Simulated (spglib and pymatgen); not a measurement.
Simulated powder pattern, Fe Kα, λ = 1.93735 Å (kinematic, ideal powder, no thermal factors, no anomalous dispersion; the 14 strongest lines at most, above 1 %, up to 2θ = 90°):

```
2θ (°)  I/Imax (%)
------  ----------
29.10          5.8
34.18          100
36.62           20
37.17           19
44.78          7.3
51.91          5.1
52.33          5.0
53.17           24
59.17          9.2
59.56          9.0
64.38           18
65.10           17
71.98          8.1
88.50          8.7
```

Problem. To which candidate does the pattern belong?
A) PdPb2F6, Cmce (No. 64), a = 16.7481 Å, b = 5.9093 Å, c = 5.8997 Å, α = β = γ = 90.00°
B) Pb2OF2, P4₂/nmc, origin choice 1 (No. 137), a = b = 8.2021 Å, c = 5.7323 Å, α = β = γ = 90.00°
C) Pb4IF7, Cmcm (No. 63), a = 6.1663 Å, b = 25.4317 Å, c = 6.0789 Å, α = β = γ = 90.00°
D) SbPbF7, P-1 (No. 2), a = 4.7151 Å, b = 7.3835 Å, c = 7.6485 Å, α = 106.45°, β = 102.31°, γ = 90.27°

Solution. C, Pb4IF7, Cmcm (No. 63), a = 6.1663 Å, b = 25.4317 Å, c = 6.0789 Å, α = β = γ = 90.00°

Other candidates: SbPbF7, DFT-relaxed, Materials Project mp-1105453; Pb2OF2, DFT-relaxed, Materials Project mp-27355; PdPb2F6, DFT-relaxed, Materials Project mp-1209528.

Structure: Materials Project mp-28087, relaxed with DFT. Analysis: spglib and pymatgen, 0.01 Å.
